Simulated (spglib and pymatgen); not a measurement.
Space group R3c, hexagonal axes (No. 161); a = 19.2862 Å, b = 19.2862 Å, c = 8.0113 Å, α = 90.00°, β = 90.00°, γ = 120.00°

| atom | site | symmetry | x | y | z |
|---|---|---|---|---|---|
| Pr | 6a | 3. | 0.0000 | 0.0000 | 0.0030 |
| Pr | 18b | 1 | 0.2320 | 0.0034 | 0.2963 |
| Si | 18b | 1 | 0.1857 | 0.1995 | 0.3467 |
| S | 18b | 1 | 0.1059 | 0.2854 | 0.0005 |
| S | 18b | 1 | 0.0656 | 0.1258 | 0.2534 |
| S | 18b | 1 | 0.2015 | 0.1184 | 0.4958 |
| S | 18b | 1 | 0.2674 | 0.2674 | 0.1553 |

Primitive lattice vectors (Å):
```
  9.6431    5.5674    2.6704
 -9.6431    5.5674    2.6704
  0.0000  -11.1349    2.6704
```

Compute the reciprocal basis b1, b2, b3 (a_i·b_j = 2π δ_ij).

rows in 1/Å:
```
 0.3258   0.1881   0.7843
-0.3258   0.1881   0.7843
 0.0000  -0.3762   0.7843
```

Zone volume 0.2884 Å⁻³.

How many irreducible k-points remain of a Γ-centred 5×5×5 mesh, with time reversal?

19 of 125.

Coordinates from mp-1202024 of the Materials Project (computed, not measured). Analysis: spglib and pymatgen, 0.01 Å.
